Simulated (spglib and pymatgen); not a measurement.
```yaml
crystal:
  lattice:
    - [5.48037, 0.00000, 0.00000]
    - [0.00000, 3.77995, 0.00000]
    - [-1.28562, 0.00000, 9.62620]
  atoms:
    - { symbol: Zr, position: [0.28555, 0.25000, 0.65321] }
    - { symbol: Zr, position: [0.71445, 0.75000, 0.34679] }
    - { symbol: Se, position: [0.11356, 0.75000, 0.82422] }
    - { symbol: Se, position: [0.88644, 0.25000, 0.17578] }
    - { symbol: Se, position: [0.54087, 0.75000, 0.82162] }
    - { symbol: Se, position: [0.45913, 0.25000, 0.17838] }
    - { symbol: Se, position: [0.23775, 0.75000, 0.44727] }
    - { symbol: Se, position: [0.76225, 0.25000, 0.55273] }
```

**Question.** Compute the reciprocal basis b1, b2, b3 (a_i·b_j = 2π δ_ij).

**Answer.** rows in 1/Å:
```
1.1465  0.0000  0.1531
0.0000  1.6622  0.0000
0.0000  0.0000  0.6527
```

Zone volume 1.244 Å⁻³.

**Question.** Reduce the Γ-centred 8×12×6 Monkhorst–Pack mesh by symmetry and time reversal: how many points are left?

**Answer.** 182 of 576.

The structure is the DFT-relaxed one (GGA, GGA+U or r2SCAN) of Materials Project entry mp-1683. Worked out with spglib and pymatgen to 0.01 Å.
